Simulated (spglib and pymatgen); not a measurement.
Given:

```xyz
10
Lattice="0.0000 4.8575 4.8575 4.8575 0.0000 4.8575 4.8575 4.8575 0.0000" Properties=species:S:1:pos:R:3 pbc="T T T"
Rb     7.2863     7.2863     7.2863
Rb     2.4288     2.4288     2.4288
Rb     4.8575     4.8575     4.8575
Bi     0.0000     0.0000     0.0000
F      2.2450     4.8575     4.8575
F      7.4701     4.8575     4.8575
F      4.8575     2.2450     4.8575
F      4.8575     7.4701     4.8575
F      4.8575     4.8575     2.2450
F      4.8575     4.8575     7.4701
```

Question: Determine the space group and list the independent atoms.

Answer: Cubic, point group m-3m, Pearson symbol cF40; the primitive cell holds 10 atoms. Sites, in one of the equivalent choices of origin:

Space group Fm-3m (No. 225); a = b = c = 9.715 Å, α = β = γ = 90.00°

```
atom  site  symmetry       x       y       z
----  ----  --------  ------  ------  ------
Rb      8c      -43m  0.2500  0.2500  0.2500
Rb      4b      m-3m  0.5000  0.5000  0.5000
Bi      4a      m-3m  0.0000  0.0000  0.0000
F      24e      4m.m  0.0000  0.0000  0.2311
```

Coordinates from mp-1113922 of the Materials Project (computed, not measured). Analysis: spglib and pymatgen, 0.01 Å.
